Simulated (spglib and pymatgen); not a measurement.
Space group P-3 (No. 147); a = b = 7.4091 Å, c = 10.6619 Å, α = β = 90.00°, γ = 120.00°

```json
[
 {"atom": "Ge", "site": "1a", "symmetry": "-3..", "x": "0.0000", "y": "0.0000", "z": "0.0000"},
 {"atom": "Ge", "site": "2d", "symmetry": "3..", "x": "0.6667", "y": "0.3333", "z": "0.0204"},
 {"atom": "Ge", "site": "6g", "symmetry": "1", "x": "0.6642", "y": "0.0075", "z": "0.3215"},
 {"atom": "Pd", "site": "6g", "symmetry": "1", "x": "0.2728", "y": "0.3436", "z": "0.0802"},
 {"atom": "Pd", "site": "6g", "symmetry": "1", "x": "0.4188", "y": "0.0926", "z": "0.1862"},
 {"atom": "Pd", "site": "2d", "symmetry": "3..", "x": "0.6667", "y": "0.3333", "z": "0.3929"},
 {"atom": "Pd", "site": "2d", "symmetry": "3..", "x": "0.3333", "y": "0.6667", "z": "0.2423"},
 {"atom": "Pd", "site": "2c", "symmetry": "3..", "x": "0.0000", "y": "0.0000", "z": "0.2495"},
 {"atom": "Pd", "site": "1b", "symmetry": "-3..", "x": "0.0000", "y": "0.0000", "z": "0.5000"},
 {"atom": "Pd", "site": "6g", "symmetry": "1", "x": "0.0732", "y": "0.3799", "z": "0.4311"}
]
```

Primitive lattice vectors (Å):
```
 7.4091   0.0000   0.0000
-3.7045   6.4164   0.0000
 0.0000   0.0000  10.6619
```

**Question.** Compute the reciprocal basis b1, b2, b3 (a_i·b_j = 2π δ_ij).

**Answer.** rows in 1/Å:
```
0.8480  0.4896  0.0000
0.0000  0.9792  0.0000
0.0000  0.0000  0.5893
```

Zone volume 0.4894 Å⁻³.

**Question.** How many irreducible k-points remain of a Γ-centred 6×6×4 mesh, with time reversal?

**Answer.** 30 of 144.

**Question.** Give a standard band path and its points in this reciprocal basis.

**Answer.** One answer among several that fit: the path of Hinuma et al. (seekpath, lattice type hP1): Γ–M, M–K, K–Γ, Γ–A, A–L, L–H, H–A, L–M, H–K, K–H_2.

```
point      k1      k2       k3
-----  ------  ------  -------
Γ      0.0000  0.0000   0.0000
M      0.5000  0.0000   0.0000
K      0.3333  0.3333   0.0000
A      0.0000  0.0000   0.5000
L      0.5000  0.0000   0.5000
H      0.3333  0.3333   0.5000
H_2    0.3333  0.3333  -0.5000
```

The structure is the DFT-relaxed one (GGA, GGA+U or r2SCAN) of Materials Project entry mp-15843. Worked out with spglib and pymatgen to 0.01 Å.
